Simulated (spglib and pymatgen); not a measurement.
Film: GaSeCl, Pnnm (No. 58), a = 5.5799 Å, b = 15.0654 Å, c = 3.8059 Å, α = β = γ = 90.00°.

Substrate: Cu, Fm-3m (No. 225), a = b = c = 3.5774 Å, α = β = γ = 90.00°; face (001).

**Question.** How well do low-index faces of GaSeCl match Cu (001)? Give a small common cell within about 3 % in length and 1 % in angle.

**Answer.** This is not unique; one that fits is lattice matching after Zur and McGill, cells up to 250 Å², about 3 % in length and 1 % in angle, strain as put on the film; geometry alone, chemistry at the interface ignored.

```json
[
 {"film face": "(100)", "film meshes": "2", "substrate meshes": "18", "area (Å²)": "115.2", "side 1 (Å)": "7.59", "side 2 (Å)": "15.18", "angle (°)": "90.0", "strain 1 (%)": "-0.3", "strain 2 (%)": "+0.7"},
 {"film face": "(010)", "film meshes": "3", "substrate meshes": "10", "area (Å²)": "64.0", "side 1 (Å)": "5.66", "side 2 (Å)": "11.31", "angle (°)": "90.0", "strain 1 (%)": "+1.4", "strain 2 (%)": "-0.9"},
 {"film face": "(001)", "film meshes": "none", "substrate meshes": "–", "area (Å²)": "–", "side 1 (Å)": "–", "side 2 (Å)": "–", "angle (°)": "–", "strain 1 (%)": "–", "strain 2 (%)": "–"},
 {"film face": "(110)", "film meshes": "4", "substrate meshes": "39", "area (Å²)": "249.6", "side 1 (Å)": "7.59", "side 2 (Å)": "32.89", "angle (°)": "90.0", "strain 1 (%)": "-0.3", "strain 2 (%)": "+2.3"}
]
```

Cu: Structure: Materials Project mp-30, relaxed with DFT.

Coordinates from mp-1120728 of the Materials Project (computed, not measured). (spglib and pymatgen; tolerance 0.01 Å.)
